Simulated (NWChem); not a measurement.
Molecule: C2H5BClN; SMILES C=CB(N)Cl

```xyz
10

B     -0.2308    -0.0569     0.0156
Cl     0.4457    -1.6800    -0.2962
C      0.7476     1.1496     0.1739
C      0.4329     2.4109    -0.1494
H      1.7673     0.9490     0.5247
H      1.1463     3.2368    -0.0569
H     -0.5548     2.6774    -0.5445
N     -1.6154     0.0685     0.0962
H     -2.2460    -0.7098    -0.0426
H     -2.0670     0.9430     0.3289
```
Atoms are numbered in this order, from 1.

Program: NWChem. The geometry was optimised at PBE0/def2-SVP. GIAO values for the isolated, static molecule; σ is the absolute isotropic shielding, δ = σ(reference) − σ with the isolated reference molecule computed at the same levels (13C: tetramethylsilane, 1H: tetramethylsilane, 15N: ammonia).

For level LDA (Slater exchange, VWN5)/pcSseg-1:

- σ Cl2 (ppm) = 798.5
- δ C4 (ppm) = 142.3
- δ H6 (ppm) = 6.10
- δ H7 (ppm) = 6.04
- δ N8 (ppm) = 113.2

**Question.** What are these values for level PBE/pcSseg-1?

**Answer.** The σ Cl2 (ppm) comes out as 816.1 and the δ C4 (ppm) is 135.4. The δ H6 (ppm) is 5.97 and the δ H7 (ppm) comes out as 5.91. The δ N8 (ppm) is 104.4.
